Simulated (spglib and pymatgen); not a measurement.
## Dy(CoSi)₂: a form to analyse

Space group I4/mmm (No. 139); a = b = 3.8494 Å, c = 9.6929 Å, α = β = γ = 90.00°

```tsv
atom	site	symmetry	x	y	z
Dy	2a	4/mmm	0.0000	0.0000	0.0000
Co	4d	-4m2	0.0000	0.5000	0.2500
Si	4e	4mm	0.0000	0.0000	0.3708
```

Question: Compute the powder pattern for Cu Kα radiation (λ = 1.54184 Å).

Answer: Simulated powder pattern, Cu Kα, λ = 1.54184 Å (kinematic, ideal powder, no thermal factors, no anomalous dispersion; the 30 strongest lines at most, above 1 %, up to 2θ = 90°):

```
2θ (°)  d (Å)  I/Imax (%)    hkl
------  -----  ----------  -----
18.31   4.846         1.6  (002)
24.89   3.578          53  (101)
32.91   2.722         8.2  (110)
36.30   2.475          59  (103)
37.10   2.423          17  (004)
37.91   2.373         100  (112)
47.22   1.925          39  (200)
52.88   1.731          18  (105)
54.11   1.695          14  (211)
60.98   1.519          26  (213)
61.53   1.507          15  (204)
67.41   1.389          19  (116)
69.01   1.361          12  (220)
72.55   1.303         2.5  (107)
73.58   1.287          14  (215)
74.61   1.272         2.7  (301)
78.59   1.217         1.7  (310)
79.03   1.212         4.0  (008)
80.55   1.193         5.9  (303)
81.03   1.187         6.7  (224)
81.53   1.181          20  (312)
88.29   1.107         1.3  (118)
```

Structure: Materials Project mp-5976, relaxed with DFT. Analysis: spglib and pymatgen, 0.01 Å.
